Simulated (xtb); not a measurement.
xtb input (GFN2-xTB):

```bash
xtb mol.xyz --gfn 2 --ohess tight --chrg -1 --uhf 0
```
mol.xyz:
```
17

C     -1.58485020     1.00675083     0.60990513
C     -0.41201946    -0.00711514     0.43759989
C     -0.86963472    -1.26541573    -0.22638525
C      0.79564089     0.62083788    -0.32353979
C      2.02138432    -0.28733798    -0.37292596
O      3.05181153     0.45788781    -0.99289544
H     -1.93608803     1.24905622    -0.37789600
H     -1.25485027     1.95341891     1.08802825
H     -2.39607995     0.55651318     1.16098165
H     -0.04119139    -0.21254409     1.51242349
H     -1.78653304    -1.69606000     0.33416565
H     -1.19214725    -1.12287218    -1.21996870
H     -0.12670087    -2.11050941    -0.18190698
H      0.43685456     0.89958394    -1.34050999
H      1.01401441     1.62538508     0.11863308
H      2.32526577    -0.52836260     0.62375397
H      1.84076504    -1.14147119    -0.94534808
```

End of the output:

```
optimized geometry written to: xtbopt.xyz

           -------------------------------------------------
          | TOTAL ENERGY              -20.535559079466 Eh   |
          | TOTAL ENTHALPY            -20.380374046219 Eh   |
          | TOTAL FREE ENERGY         -20.420892028473 Eh   |
          | GRADIENT NORM               0.000290702956 Eh/α |
          | HOMO-LUMO GAP               8.431651447023 eV   |
           -------------------------------------------------

------------------------------------------------------------------------
------------------------------------------------------------------------
 total:
 SCF:
 ANC optimizer:
 analytical hessian:
```

It need not be the lowest isomer of its formula. Whether it binds its extra electron was not tested at this geometry.
